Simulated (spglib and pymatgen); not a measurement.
Simulated powder pattern, Cu Kα, λ = 1.54184 Å (kinematic, ideal powder, no thermal factors, no anomalous dispersion; the 14 strongest lines at most, above 1 %, up to 2θ = 90°):

```csv
2θ (°),I/Imax (%)
22.34,25
30.77,41
31.10,49
37.15,55
42.50,34
43.05,80
43.49,17
43.78,100
45.60,44
60.21,26
64.09,20
70.50,23
72.10,16
79.15,16
```

Task: Which structure gives this pattern?
A) Ho2AlNi2, Immm (No. 71), a = 4.1510 Å, b = 5.3402 Å, c = 8.2053 Å, α = β = γ = 90.00°
B) HoCdNi4, F-43m (No. 216), a = b = c = 6.9448 Å, α = β = γ = 90.00°
C) Ho(NiGe)2, I4/mmm (No. 139), a = b = 4.0248 Å, c = 9.6990 Å, α = β = γ = 90.00°
D) HoAlNi4, Cmmm (No. 65), a = 4.9491 Å, b = 8.3236 Å, c = 3.9790 Å, α = β = γ = 90.00°

Result: D, HoAlNi4, Cmmm (No. 65), a = 4.9491 Å, b = 8.3236 Å, c = 3.9790 Å, α = β = γ = 90.00°

Other candidates: Ho(NiGe)2, DFT-relaxed, Materials Project mp-4291; Ho2AlNi2, DFT-relaxed, Materials Project mp-1069801; HoCdNi4, DFT-relaxed, Materials Project mp-1077332.

The structure is the DFT-relaxed one (GGA, GGA+U or r2SCAN) of Materials Project entry mp-1223899. (spglib and pymatgen; tolerance 0.01 Å.)
